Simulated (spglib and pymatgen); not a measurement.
**Be₄CrMo in P-3m1**

```cif
data_Be8Cr2Mo2
_chemical_formula_sum 'Be8 Cr2 Mo2'
_space_group_name_H-M_alt 'P-3m1'
_space_group_IT_number 164
_space_group_name_Hall '-P 3 2"'
_cell_length_a 4.34387
_cell_length_b 4.34387
_cell_length_c 7.10305
_cell_angle_alpha 90.000
_cell_angle_beta 90.000
_cell_angle_gamma 120.000
loop_
_atom_site_label
_atom_site_type_symbol
_atom_site_symmetry_multiplicity
_atom_site_Wyckoff_symbol
_atom_site_fract_x
_atom_site_fract_y
_atom_site_fract_z
_atom_site_occupancy
Be1 Be 1 b 0.00000 0.00000 0.50000 1
Be2 Be 1 a 0.00000 0.00000 0.00000 1
Be3 Be 6 i 0.33997 0.16999 0.25800 1
Cr1 Cr 2 d 0.33333 0.66667 0.44016 1
Mo1 Mo 2 d 0.33333 0.66667 0.06579 1
```

### Question
Do the factor-group analysis of the Γ-point phonons.

### Answer
Point group -3m, 12 atoms in the primitive cell, 36 modes. Γ = 4A1g + A2g + 5Eg + A1u + 6A2u + 7Eu. Acoustic: A2u + Eu. IR active: 5A2u + 6Eu. Raman active: 4A1g + 5Eg. Silent: A2g + A1u. (Labels as in phonopy's character tables, standard setting.)

The structure is the DFT-relaxed one (GGA, GGA+U or r2SCAN) of Materials Project entry mp-1227375. Worked out with spglib and pymatgen to 0.01 Å.
